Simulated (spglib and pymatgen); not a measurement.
Space group P4/mcc (No. 124); a = b = 6.622 Å, c = 6.946 Å, α = β = γ = 90.00°

| atom | site | symmetry | x | y | z |
|---|---|---|---|---|---|
| Nb | 2a | 422 | 0.0000 | 0.0000 | 0.2500 |
| Te | 8m | m.. | 0.3234 | 0.1386 | 0.0000 |

### Question
Do the factor-group analysis of the Γ-point phonons.

### Answer
Point group 4/mmm, 10 atoms in the primitive cell, 30 modes. Γ = 2A1g + 3A2g + 2B1g + 2B2g + 3Eg + A1u + 2A2u + B1u + B2u + 5Eu. Acoustic: A2u + Eu. IR active: A2u + 4Eu. Raman active: 2A1g + 2B1g + 2B2g + 3Eg. Silent: 3A2g + A1u + B1u + B2u. (Labels as in phonopy's character tables, standard setting.)

### Question
Which tensor components does the point group allow?

### Answer
```
Property                                                                                Value
------------------------  -------------------------------------------------------------------
Point group                                                                             4/mmm
Centre of inversion                                                                       yes
Chiral (Sohncke) group                                                                     no
Spontaneous polarisation                                                            forbidden
Dielectric tensor                                       2 independent; non-zero ε11, ε22, ε33
Piezoelectric tensor                                                                 all zero
Elastic tensor            6 independent; non-zero C11, C12, C13, C22, C23, C33, C44, C55, C66
```

(Cartesian frame: a along x, b in the xy plane; Voigt indices.)

Structure: Materials Project mp-20196, relaxed with DFT. By spglib and pymatgen, symprec 0.01 Å.
